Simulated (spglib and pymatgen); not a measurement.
Space group I4/mcm (No. 140); a = b = 9.0515 Å, c = 12.8568 Å, α = β = γ = 90.00°

| atom | site | symmetry | x | y | z |
|---|---|---|---|---|---|
| Tl | 16l | ..m | 0.3519 | 0.1481 | 0.1575 |
| Tl | 4c | 4/m.. | 0.0000 | 0.0000 | 0.0000 |
| Te | 8h | m.2m | 0.1590 | 0.3410 | 0.0000 |
| Te | 4a | 422 | 0.0000 | 0.0000 | 0.2500 |

Decompose the zone-centre vibrations into irreducible representations and say which are IR or Raman active.

Point group 4/mmm, 16 atoms in the primitive cell, 48 modes. Γ = 3A1g + 3A2g + 2B1g + 3B2g + 5Eg + 2A1u + 5A2u + 3B1u + B2u + 8Eu. Acoustic: A2u + Eu. IR active: 4A2u + 7Eu. Raman active: 3A1g + 2B1g + 3B2g + 5Eg. Silent: 3A2g + 2A1u + 3B1u + B2u. (Labels as in phonopy's character tables, standard setting.)

The structure is the DFT-relaxed one (GGA, GGA+U or r2SCAN) of Materials Project entry mp-174. (spglib and pymatgen; tolerance 0.01 Å.)
